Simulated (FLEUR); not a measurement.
## 1 ML Fe on Cu(111), fcc site, 1 substrate layers: cost and accuracy of all numerical settings together

Two starts of 1 ML Fe on Cu(111), fcc site, 1 substrate layers are run at each rung of all numerical settings together. Which rung is enough?

Program: FLEUR MaX-R8.1. Level of theory: PBE; all-electron FLAPW film, Dirac cores, scalar-relativistic bands. Results are calculated unless marked as measured.

## (1) Set-up

The cell holds 2 atoms: 1 Cu and 1 Fe. Cell: a = 2.556 Å, b = 2.556 Å, c = 16.065 Å, α = 90.0°, β = 90.0°, γ = 120.0°. Pseudomorphic film on a typed substrate lattice, hard-sphere layer spacings, unrelaxed. Vacuum lies along c.

Coordinates:

```cif
data_structure
_symmetry_space_group_name_H-M 'P 1'
_symmetry_Int_Tables_number 1
_cell_length_a 2.5562
_cell_length_b 2.5562
_cell_length_c 16.0649
_cell_angle_alpha 90.000
_cell_angle_beta 90.000
_cell_angle_gamma 120.000
_cell_volume 90.91
loop_
_atom_site_label
_atom_site_type_symbol
_atom_site_fract_x
_atom_site_fract_y
_atom_site_fract_z
_atom_site_occupancy
Cu1 Cu 0.00000 0.00000 0.43573 1
Fe2 Fe 0.66667 0.33333 0.56427 1
```

## (2) Rung 1 (Kmax 2.34 1/bohr, mesh 6×6×1), start ferro +

Kmax, the angular cutoffs and the mesh rise along the ladder, not all at every rung.

inpgen writes inp.xml from crystal.txt; cutoffs, mixing, functional, smearing and local orbitals are then set in the file. The k list default-1 (kpts.xml, not shown) is a Γ-centred 6×6×1 mesh; where the ranks do not divide the number of points, some are split in two of half the weight.

inp.xml reads:

```
<?xml version="1.0" encoding="UTF-8" standalone="no"?>
<fleurInput fleurInputVersion="0.39">
   <comment>
      FeCu
   </comment>
   <calculationSetup>
      <cutoffs Kmax="2.34" Gmax="7.0" GmaxXC="7.0" numbands="0"/>
      <scfLoop itmax="120" minDistance="0.00002" maxIterBroyd="15" imix="Anderson" alpha="0.03" precondParam="0.0" spinf="2.0" sdNocoIR="T"/>
      <coreElectrons ctail="T" frcor="F" kcrel="0" coretail_lmax="0"/>
      <xcFunctional name="pbe" relativisticCorrections="F"/>
      <magnetism jspins="2"/>
      <soc l_soc="F" theta="0.0" phi="0.0" spav="F"/>
      <expertModes spex="0" secvar="F"/>
      <geometryOptimization l_f="F" forcealpha="1.0" forcemix="BFGS" epsdisp="0.00001" epsforce="0.00001"/>
      <ldaU l_linMix="F" mixParam="0.05" spinf="1.0"/>
   </calculationSetup>
   <cell>
      <bzIntegration valenceElectrons="27.0" mode="hist" fermiSmearingEnergy="0.00183747">
         <kPointListSelection listName="default-1"/>
         <xi:include xmlns:xi="http://www.w3.org/2001/XInclude" href="kpts.xml"> </xi:include>
      </bzIntegration>
      <xi:include xmlns:xi="http://www.w3.org/2001/XInclude" href="sym.xml"> </xi:include>
      <filmLattice scale="1.0" dVac="9.26" dTilda="11.76">
         <bravaisMatrixFilm>
            <row-1>    4.8305005380205230     0.0000005592455493</row-1>
            <row-2>   -2.4152507533376184     4.1833358992959262</row-2>
         </bravaisMatrixFilm>
         <vacuumEnergyParameters vacuum="1" spinUp="-.25" spinDown="-.25"/>
         <vacuumEnergyParameters vacuum="2" spinUp="-.25" spinDown="-.25"/>
      </filmLattice>
   </cell>
   <atomSpecies>
      <species name="Copper (Cu)" element="Cu" atomicNumber="29">
         <mtSphere radius="2.28" gridPoints="753" logIncrement="0.016"/>
         <atomicCutoffs lmax="6" lnonsphr="4"/>
         <electronConfig flipSpins="F">
            <coreConfig>(1s1/2) (2s1/2) (2p1/2) (2p3/2) (3s1/2) (3p1/2) (3p3/2)</coreConfig>
            <valenceConfig>(4s1/2) (3d3/2) (3d5/2)</valenceConfig>
            <stateOccupation state="(4s1/2)" spinUp="0.500000" spinDown="0.500000"/>
         </electronConfig>
         <energyParameters s="4" p="4" d="3" f="4"/>
      </species>
      <species name="Iron (Fe) 2.801" element="Fe" atomicNumber="26">
         <mtSphere radius="2.28" gridPoints="753" logIncrement="0.016"/>
         <atomicCutoffs lmax="6" lnonsphr="4"/>
         <electronConfig flipSpins="F">
            <coreConfig>(1s1/2) (2s1/2) (2p1/2) (2p3/2)</coreConfig>
            <valenceConfig>(3s1/2) (3p1/2) (3p3/2) (4s1/2) (3d3/2) (3d5/2)</valenceConfig>
            <stateOccupation state="(3d3/2)" spinUp="1.4005" spinDown="0.9995"/>
            <stateOccupation state="(3d5/2)" spinUp="3.0" spinDown="0.6"/>
         </electronConfig>
         <energyParameters s="4" p="4" d="3" f="4"/>
         <lo type="SCLO" l="0" n="3" eDeriv="0"/>
         <lo type="SCLO" l="1" n="3" eDeriv="0"/>
      </species>
   </atomSpecies>
   <atomGroups>
      <atomGroup species="Copper (Cu)">
         <filmPos label="                   1">.0000000000 .0000000000 -1.9510670396</filmPos>
         <force calculate="T" relaxXYZ="TTT"/>
      </atomGroup>
      <atomGroup species="Iron (Fe) 2.801">
         <filmPos label="                   2">-1.000/3.000 1.000/3.000 1.9510670396</filmPos>
         <force calculate="T" relaxXYZ="TTT"/>
      </atomGroup>
   </atomGroups>
   <output dos="F" band="F" slice="F">
      <bandDOS minEnergy="-.5*Htr" maxEnergy="0.5*Htr" sigma="0.015" storeEVData="T"/>
      <plotting iplot="0" polar="F">
         <plot TwoD="T" vec1="  1.0  0.0  0.0" vec2="  0.0  1.0  0.0" vec3="  0.0  0.0  1.0" zero="  0.0  0.0 -0.5" file="plot"/>
      </plotting>
      <moessbauerParams electricFieldGradient="F" isomerShift="F" coreHyperfine="F" valenceHyperfine="F"/>
   </output>
</fleurInput>
```

crystal.txt reads:

```
FeCu
&input film=T cartesian=F /
2.55619080201  0.00000029594  0.00000000000
-1.27809565730  2.21372602349  0.00000000000
0.00000000000  0.00000000000  1.00000000000
1.8897261246
1.0 1.0 1.0

2
29 0.00000000000  0.00000000000  -1.95106703958
26 0.66666666667  0.33333333333  1.95106703958 : 2.801

&kpt div1=6 div2=6 div3=1 gamma=T /
```

Launch:

```bash
$ OMP_NUM_THREADS=1 inpgen -f crystal.txt > inpgen.log  # inp.xml is then edited as shown
$ OMP_NUM_THREADS=4 fleur_MPI > fleur.log
```

The program printed:

```text
Welcome to FLEUR        (www.flapw.de)
      MaX-Release 8.1          (www.max-centre.eu)

 ========== k-point set info ==========
 Selected k-point list: default-1
 k-point list type: mesh
 6 x 6 x 1
 Number of k points: 7

 ------------Calculation Setup---------------------------
 Number of MPI-tasks      :            1
 Number of PE/node        :            1
 Number of OMP-threads    :            4
 Most efficient MPI parallelization for:
           1           7
 Additional eigenvalue parallelization possible
 Number of basis functions:           70
 Approximate size of matrices (H+S) per k-point:         0.000 GB
 --------------------------------------------------------
 Iteration:     1   Distance:     147.59998741 me/bohr^3
 Iteration:     2   Distance:      52.60611419 me/bohr^3
 Iteration:     3   Distance:      43.40753900 me/bohr^3
 Iteration:     4   Distance:      21.93042695 me/bohr^3
 Iteration:     5   Distance:      12.84469487 me/bohr^3
 Iteration:     6   Distance:      13.13499996 me/bohr^3
 Iteration:     7   Distance:      12.95075224 me/bohr^3
 Iteration:     8   Distance:       7.24893865 me/bohr^3
 Iteration:     9   Distance:       7.86005651 me/bohr^3
 Iteration:    10   Distance:       6.02136579 me/bohr^3
[... 22 iterations left out ...]
 Iteration:    33   Distance:       0.00348310 me/bohr^3
 Iteration:    34   Distance:       0.00285119 me/bohr^3
 Iteration:    35   Distance:       0.00131513 me/bohr^3
 Iteration:    36   Distance:       0.00065378 me/bohr^3
 Iteration:    37   Distance:       0.00032237 me/bohr^3
 Iteration:    38   Distance:       0.00029995 me/bohr^3
 Iteration:    39   Distance:       0.00020484 me/bohr^3
 Iteration:    40   Distance:       0.00004333 me/bohr^3
 Iteration:    41   Distance:       0.00004443 me/bohr^3
 Iteration:    42   Distance:       0.00001050 me/bohr^3

 ********************************************************************
 Run finished successfully
 Stop message:
   all done
 ********************************************************************

--- out.xml (last complete iteration) ---
<iteration numberForCurrentRun="   42" overallNumber="   42">
         [... left out ...]
         <bandgap value="0.0135582302" units="eV"/>
         <sumValenceSingleParticleEnergies value="-25.4436363481" units="Htr"/>
         <FermiEnergy value="-0.1754716762" units="Htr"/>
         <valenceDensity>
            <mtCharges spin="1">
               <mtCharge atomType="1" total="4.8785938" s="0.2117918" p="0.1058988" d="4.5298735" f="0.0158221"/>
               <mtCharge atomType="2" total="8.3861345" s="1.1757449" p="3.0894282" d="4.0865106" f="0.0179248"/>
            </mtCharges>
            <mtCharges spin="2">
               <mtCharge atomType="1" total="4.9027213" s="0.2334335" p="0.1302733" d="4.5168738" f="0.0110142"/>
               <mtCharge atomType="2" total="6.1217509" s="1.1676852" p="3.0892285" d="1.8417631" f="0.0121913"/>
            </mtCharges>
            <spinDependentCharge spin="1" total="14.7195951" interstitial="1.3667636" mtSpheres="13.2647283" vacuum1="0.0515022" vacuum2="0.0366009"/>
            <spinDependentCharge spin="2" total="12.2804059" interstitial="1.1886292" mtSpheres="11.0244722" vacuum1="0.0365875" vacuum2="0.0307170"/>
            <totalCharge value="27.0000010671"/>
         </valenceDensity>
         [... left out ...]
         <magneticMomentsInMTSpheres units="muBohr">
            <globalMagMoment atomType="1" vec="0.00000   0.00000  -0.02412"/>
            <localMagMoment atomType="1" vec="0.00000   0.00000  -0.02412"/>
            <globalMagMoment atomType="2" vec="0.00000   0.00000   2.26438"/>
            <localMagMoment atomType="2" vec="0.00000   0.00000   2.26438"/>
         </magneticMomentsInMTSpheres>
         [... left out ...]
         <totalEnergy value="    -2927.1146963399" units="Htr">
            <sumOfEigenvalues value="    -1713.2945729981">
               <coreElectrons value="-1687.8509366499"/>
               <valenceElectrons value="-25.4436363481"/>
            </sumOfEigenvalues>
            <densityCoulombPotentialIntegral value="-4526.3751975982"/>
            <densityEffectivePotentialIntegral value="-4686.3160120225"/>
            <chargeDenXCDenIntegral value="-123.1529498421"/>
            <FockExchangeEnergyValence value="0.0000000000"/>
            <FockExchangeEnergyCore value="0.0000000000"/>
         [... left out ...]
            <tkbTimesEntropy value="0.0010731724"/>
            <freeEnergy value="-2927.1157695123"/>
            <extrapolationTo0K value="-2927.1152329261"/>
         </totalEnergy>
         <densityConvergence units="me/bohr^3">
            <chargeDensity spin="1" distance="0.0000054961"/>
            <chargeDensity spin="2" distance="0.0000079002"/>
            <overallChargeDensity distance="0.0000105036"/>
            <spinDensity distance="0.0000086553"/>
         </densityConvergence>
      </iteration>
```

Elapsed: 23 s, on 1 MPI rank of Intel Xeon Platinum 8488C (Sapphire Rapids), shared host; peak memory 0.08 GiB.

Read from the output:

| Item | Value |
| --- | --- |
| free energy | -79650.8778 eV |
| program's band gap on this mesh (in a metal only a level spacing) | 0.01356 eV |
| magnetization | 2.439 μB |
| final state | ferromagnetic |
| largest moment | 2.264 μB |

After 42 cycles the largest moment stands at 2.26 μB.

## (3) Rung 1 (Kmax 2.34 1/bohr, mesh 6×3×1), start antiferro q=(0,1/2,0) +-

The second start gives the energy difference between the two end states, the quantity that is followed up the ladder. Its q is in fractions of the primitive cell's reciprocal vectors.

The k list default-1 (kpts.xml, not shown) is a Γ-centred 6×3×1 mesh.

inp.xml: that of step 2 with these lines changed.

```diff
@@ -17,3 +17,3 @@
    <cell>
-      <bzIntegration valenceElectrons="27.0" mode="hist" fermiSmearingEnergy="0.00183747">
+      <bzIntegration valenceElectrons="54.0" mode="hist" fermiSmearingEnergy="0.00183747">
          <kPointListSelection listName="default-1"/>
@@ -24,4 +24,4 @@
          <bravaisMatrixFilm>
-            <row-1>    4.8305005380205230     0.0000005592455493</row-1>
-            <row-2>   -2.4152507533376184     4.1833358992959262</row-2>
+            <row-1>    4.8305009121673983     0.0000006099657985</row-1>
+            <row-2>   -4.8305019686565833     8.3666710998467195</row-2>
          </bravaisMatrixFilm>
@@ -55,2 +55,15 @@
       </species>
+      <species name="Iron (Fe) -2.801" element="Fe" atomicNumber="26">
+         <mtSphere radius="2.28" gridPoints="753" logIncrement="0.016"/>
+         <atomicCutoffs lmax="6" lnonsphr="4"/>
+         <electronConfig flipSpins="F">
+            <coreConfig>(1s1/2) (2s1/2) (2p1/2) (2p3/2)</coreConfig>
+            <valenceConfig>(3s1/2) (3p1/2) (3p3/2) (4s1/2) (3d3/2) (3d5/2)</valenceConfig>
+            <stateOccupation state="(3d3/2)" spinUp="0.9995" spinDown="1.4005"/>
+            <stateOccupation state="(3d5/2)" spinUp="0.6" spinDown="3.0"/>
+         </electronConfig>
+         <energyParameters s="4" p="4" d="3" f="4"/>
+         <lo type="SCLO" l="0" n="3" eDeriv="0"/>
+         <lo type="SCLO" l="1" n="3" eDeriv="0"/>
+      </species>
    </atomSpecies>
@@ -61,4 +74,12 @@
       </atomGroup>
+      <atomGroup species="Copper (Cu)">
+         <filmPos label="                   2">.0000000000 1.000/2.000 -1.9510670396</filmPos>
+         <force calculate="T" relaxXYZ="TTT"/>
+      </atomGroup>
       <atomGroup species="Iron (Fe) 2.801">
-         <filmPos label="                   2">-1.000/3.000 1.000/3.000 1.9510670396</filmPos>
+         <filmPos label="                   3">-1.000/3.000 1.000/6.000 1.9510670396</filmPos>
+         <force calculate="T" relaxXYZ="TTT"/>
+      </atomGroup>
+      <atomGroup species="Iron (Fe) -2.801">
+         <filmPos label="                   4">-1.000/3.000 -1.000/3.000 1.9510670396</filmPos>
          <force calculate="T" relaxXYZ="TTT"/>
```

crystal.txt reads:

```
FeCu
&input film=T cartesian=F /
2.55619100000  0.00000032278  0.00000000000
-2.55619155907  4.42745167722  0.00000000000
0.00000000000  0.00000000000  1.00000000000
1.8897261246
1.0 1.0 1.0

4
29 0.00000000000  0.00000000000  -1.95106703958
29 0.00000000000  0.50000000000  -1.95106703958
26 0.66666650000  0.16666650000  1.95106703958 : 2.801
26 0.66666650000  0.66666650000  1.95106703958 : -2.801

&kpt div1=6 div2=3 div3=1 gamma=T /
```

Launch:

```bash
$ OMP_NUM_THREADS=1 inpgen -f crystal.txt > inpgen.log  # inp.xml is then edited as shown
$ OMP_NUM_THREADS=1 mpirun -n 4 fleur_MPI > fleur.log
```

The program printed:

```text
[banner, memory and clock lines left out]
Welcome to FLEUR        (www.flapw.de)
      MaX-Release 8.1          (www.max-centre.eu)

 ========== k-point set info ==========
 Selected k-point list: default-1
 k-point list type: mesh
 0 x 0 x 0
 Number of k points: 12

 [... set-up left out ...]
 Iteration:     1   Distance:     147.64094678 me/bohr^3
 Iteration:     2   Distance:      53.73745403 me/bohr^3
 Iteration:     3   Distance:      43.75888641 me/bohr^3
 Iteration:     4   Distance:      28.26330142 me/bohr^3
 Iteration:     5   Distance:      14.75682678 me/bohr^3
 Iteration:     6   Distance:      13.28618859 me/bohr^3
 Iteration:     7   Distance:      12.90582026 me/bohr^3
 Iteration:     8   Distance:      10.39554702 me/bohr^3
[... lines left out ...]
[... 27 iterations left out ...]
[... lines left out ...]
 Iteration:    42   Distance:       0.00004271 me/bohr^3
 Iteration:    43   Distance:       0.00004163 me/bohr^3
 Iteration:    44   Distance:       0.00004189 me/bohr^3
 Iteration:    45   Distance:       0.00004177 me/bohr^3
 Iteration:    46   Distance:       0.00002495 me/bohr^3
 Iteration:    47   Distance:       0.00001830 me/bohr^3

 ********************************************************************
 Run finished successfully
 Stop message:
   all done
 ********************************************************************

--- out.xml (last complete iteration) ---
<iteration numberForCurrentRun="   47" overallNumber="   47">
         [... left out ...]
         <bandgap value="0.0000215414" units="eV"/>
         <sumValenceSingleParticleEnergies value="-51.6973103119" units="Htr"/>
         <FermiEnergy value="-0.1877335457" units="Htr"/>
         [... left out ...]
         <magneticMomentsInMTSpheres units="muBohr">
            <globalMagMoment atomType="1" vec="0.00000   0.00000  -0.00661"/>
            <globalMagMoment atomType="2" vec="0.00000   0.00000   0.00661"/>
            <globalMagMoment atomType="3" vec="0.00000   0.00000   2.32633"/>
            <globalMagMoment atomType="4" vec="0.00000   0.00000  -2.32632"/>
         </magneticMomentsInMTSpheres>
         [... left out ...]
         <totalEnergy value="    -5854.2349409507" units="Htr">
            <sumOfEigenvalues value="    -3428.1994090167">
               <coreElectrons value="-3376.5020987049"/>
               <valenceElectrons value="-51.6973103119"/>
            </sumOfEigenvalues>
         [... left out ...]
            <freeEnergy value="-5854.2356697155"/>
            <extrapolationTo0K value="-5854.2353053331"/>
         </totalEnergy>
         <densityConvergence units="me/bohr^3">
            <chargeDensity spin="1" distance="0.0000132949"/>
            <chargeDensity spin="2" distance="0.0000125109"/>
            <overallChargeDensity distance="0.0000182070"/>
            <spinDensity distance="0.0000183045"/>
         </densityConvergence>
      </iteration>
```

It took 48 s on 4 MPI ranks; peak memory 0.65 GiB.

Spin moment in the muffin-tin sphere by atom:

```
atom  spin moment in the muffin-tin sphere (μB)
 Cu1                                      -0.01
 Cu2                                       0.01
 Fe3                                       2.33
 Fe4                                      -2.33
```

Read from the output:

- free energy: -159301.8680 eV
- program's band gap on this mesh (in a metal only a level spacing): 2.15e-5 eV
- magnetization: 0 μB
- final state: antiferromagnetic

This start lies -56.2 meV a seeded atom from the first; its largest moment is 2.33 μB.

[end of part 1 of 3]

[Logs and program files are shortened in this print: banners, set-up blocks, solver, clock and traceback lines can be left out without a mark of their own.]

[Logs are printed without paths, hosts, clocks, repeated set-up lines and the standing remarks that a program may print on its own settings, such as how far it seeks lower states.]

[Hosts, paths, dates, database ids (printed as entryN), source tags and the programs' standing remarks are cut or masked in the printed files.]

[Where a cell is said to come from a database of computed structures, the database is the Materials Project.]
